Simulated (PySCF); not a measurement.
Gas-phase reaction: 2 WO₂Cl₂ + 3 Cl₂ + H₂ → 2 WOCl₄ + 2 HOCl

Computed with PySCF and rigid-rotor harmonic-oscillator thermochemistry at 1 bar. † marks an energy on the PBE0/def2-TZVP geometry and frequencies; other levels use their own. All species are closed-shell singlets. W: scalar-relativistic def2 core potential, no spin-orbit coupling.

M06-2X/def2-TZVP† gives ΔH°(298 K) = -89 kJ.

**Question.** What do PBE0/def2-TZVP, r2SCAN/def2-TZVP†, PBE/def2-TZVP† give?

**Answer.** PBE0/def2-TZVP: -108 kJ; r2SCAN/def2-TZVP†: -125 kJ; PBE/def2-TZVP†: -87 kJ. For scale, ΔH°(298 K) is -89 kJ at this level, -104 kJ at ωB97M-V/def2-TZVP†, and runs from -431 to -29 kJ over the 17 levels computed.
